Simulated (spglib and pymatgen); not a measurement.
Space group P2₁/c (No. 14); a = 5.456 Å, b = 5.804 Å, c = 9.476 Å, α = γ = 90.00°, β = 124.80°

```
atom  site  symmetry       x       y       z
----  ----  --------  ------  ------  ------
Li      2d        -1  0.5000  0.0000  0.5000
Nd      4e         1  0.7322  0.0707  0.2488
Ru      2a        -1  0.0000  0.0000  0.0000
O       4e         1  0.3432  0.8140  0.0484
O       4e         1  0.1451  0.9689  0.2437
O       4e         1  0.2349  0.2882  0.0532
```

Task: How many optical modes are there at Γ, of which symmetry, and which show in IR and Raman spectra?

Result: Point group 2/m, 20 atoms in the primitive cell, 60 modes. Γ = 12Ag + 12Bg + 18Au + 18Bu. Acoustic: Au + 2Bu. IR active: 17Au + 16Bu. Raman active: 12Ag + 12Bg. Silent: none. (Labels as in phonopy's character tables, standard setting.)

The structure is the DFT-relaxed one (GGA, GGA+U or r2SCAN) of Materials Project entry mp-1211080. By spglib and pymatgen, symprec 0.01 Å.
